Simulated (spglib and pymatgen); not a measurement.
**Cs₂KCo(CN)₆ in P2₁/c**

Space group P2₁/c (No. 14); a = 7.7427 Å, b = 8.1645 Å, c = 13.6098 Å, α = γ = 90.00°, β = 124.46°

```
atom  site  symmetry       x       y       z
----  ----  --------  ------  ------  ------
K       2d        -1  0.5000  0.0000  0.5000
Cs      4e         1  0.2693  0.4348  0.2503
Co      2a        -1  0.0000  0.0000  0.0000
C       4e         1  0.2299  0.1235  0.0302
C       4e         1  0.0927  0.0208  0.1600
C       4e         1  0.1586  0.8072  0.0379
N       4e         1  0.3758  0.1996  0.0506
N       4e         1  0.2590  0.6870  0.0625
N       4e         1  0.1494  0.0365  0.2600
```

Question: List all atoms of the conventional cell.

Answer: 32 atoms, in fractional coordinates:

| atom | x | y | z |
|---|---|---|---|
| K | 0.5000 | 0.0000 | 0.5000 |
| K | 0.5000 | 0.5000 | 0.0000 |
| Cs | 0.2693 | 0.0652 | 0.7503 |
| Cs | 0.2693 | 0.4348 | 0.2503 |
| Cs | 0.7307 | 0.5652 | 0.7497 |
| Cs | 0.7307 | 0.9348 | 0.2497 |
| Co | 0.0000 | 0.0000 | 0.0000 |
| Co | 0.0000 | 0.5000 | 0.5000 |
| C | 0.2299 | 0.1235 | 0.0302 |
| C | 0.2299 | 0.3765 | 0.5302 |
| C | 0.7701 | 0.6235 | 0.4698 |
| C | 0.7701 | 0.8765 | 0.9698 |
| C | 0.0927 | 0.0208 | 0.1600 |
| C | 0.0927 | 0.4792 | 0.6600 |
| C | 0.9073 | 0.5208 | 0.3400 |
| C | 0.9073 | 0.9792 | 0.8400 |
| C | 0.1586 | 0.6928 | 0.5379 |
| C | 0.1586 | 0.8072 | 0.0379 |
| C | 0.8414 | 0.1928 | 0.9621 |
| C | 0.8414 | 0.3072 | 0.4621 |
| N | 0.3758 | 0.1996 | 0.0506 |
| N | 0.3758 | 0.3004 | 0.5506 |
| N | 0.6242 | 0.6996 | 0.4494 |
| N | 0.6242 | 0.8004 | 0.9494 |
| N | 0.2590 | 0.6870 | 0.0625 |
| N | 0.2590 | 0.8130 | 0.5625 |
| N | 0.7410 | 0.1870 | 0.4375 |
| N | 0.7410 | 0.3130 | 0.9375 |
| N | 0.1494 | 0.0365 | 0.2600 |
| N | 0.1494 | 0.4635 | 0.7600 |
| N | 0.8506 | 0.5365 | 0.2400 |
| N | 0.8506 | 0.9635 | 0.7400 |

Structure: Materials Project mp-505662, relaxed with DFT. By spglib and pymatgen, symprec 0.01 Å.
